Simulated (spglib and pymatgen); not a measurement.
Space group C2/m (No. 12); a = 11.6528 Å, b = 4.1093 Å, c = 5.0730 Å, α = 90.00°, β = 109.86°, γ = 90.00°

```json
[
 {"atom": "In", "site": "4i", "symmetry": "m", "x": "0.3882", "y": "0.5000", "z": "0.0468"},
 {"atom": "Se", "site": "4i", "symmetry": "m", "x": "0.3391", "y": "0.0000", "z": "0.3310"}
]
```

Q: How many optical modes are there at Γ, of which symmetry, and which show in IR and Raman spectra?

A: Point group 2/m, 4 atoms in the primitive cell, 12 modes. Γ = 4Ag + 2Bg + 2Au + 4Bu. Acoustic: Au + 2Bu. IR active: Au + 2Bu. Raman active: 4Ag + 2Bg. Silent: none. (Labels as in phonopy's character tables, standard setting.)

Q: State what symmetry allows for the dielectric, piezoelectric and elastic tensors.

A: 
- Point group = 2/m
- Centre of inversion = yes
- Chiral (Sohncke) group = no
- Spontaneous polarisation = forbidden
- Dielectric tensor = 4 independent; non-zero ε11, ε22, ε33, ε13
- Piezoelectric tensor = all zero
- Elastic tensor = 13 independent; non-zero C11, C12, C13, C15, C22, C23, C25, C33, C35, C44, C46, C55, C66

(Cartesian frame: b along y, a along x; Voigt indices.)

Coordinates from mp-21405 of the Materials Project (computed, not measured). Worked out with spglib and pymatgen to 0.01 Å.
